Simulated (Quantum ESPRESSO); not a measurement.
Rb₃YF₆, space group I4/mmm (No. 139):

```
CELL_PARAMETERS angstrom
     -3.58712     3.58712     4.82310
      3.58712    -3.58712     4.82310
      3.58712     3.58712    -4.82310
ATOMIC_POSITIONS crystal
  Rb 0.25000 0.75000 0.50000
  Rb 0.75000 0.25000 0.50000
  Rb 0.50000 0.50000 0.00000
  Y  0.00000 0.00000 0.00000
  F  0.00000 0.70171 0.70171
  F  0.00000 0.29829 0.29829
  F  0.70171 0.00000 0.70171
  F  0.29829 0.00000 0.29829
  F  0.23038 0.23038 0.00000
  F  0.76962 0.76962 0.00000
```
The cell was made here from a computed Materials Project entry: F5 and its equivalents moved by 0.04 Å along (1.00, 0.00, 0.00), space group kept. The parent is Rb3YF6 in I4/mmm; whether this form has been observed was not checked. Stability against distortions was not tested. The run has no spin polarisation.

```tsv
site	Wyckoff letter	site symmetry
Rb1	d	-4m2
Rb2	b	4/mmm
Y	a	4/mmm
F1	i	m2m
F2	e	4mm
```

Cores are frozen. Against all-electron runs on small test molecules, this scheme's |Vzz| missed by −6 to +4 % (−29 % in KF) on F. Rb, Y had no test against all-electron runs.

Q: Where does symmetry force the field gradient to vanish or to be axial, and what does a PBE PAW density (pw.x of a modified build of Quantum ESPRESSO, JTH datasets) with the all-electron reconstruction of Petrilli and co-workers give?

A: 
```tsv
site	by symmetry	Vzz (a.u.)	η_Q
Rb1	axial, η = 0 (an axis of order 3 or more)	-1.023	0.00
Rb2	axial, η = 0 (an axis of order 3 or more)	-1.306	0.00
Y	axial, η = 0 (an axis of order 3 or more)	0.644	0.00
F1	η is free	-0.074	0.24
F2	axial, η = 0 (an axis of order 3 or more)	0.049	0.00
```
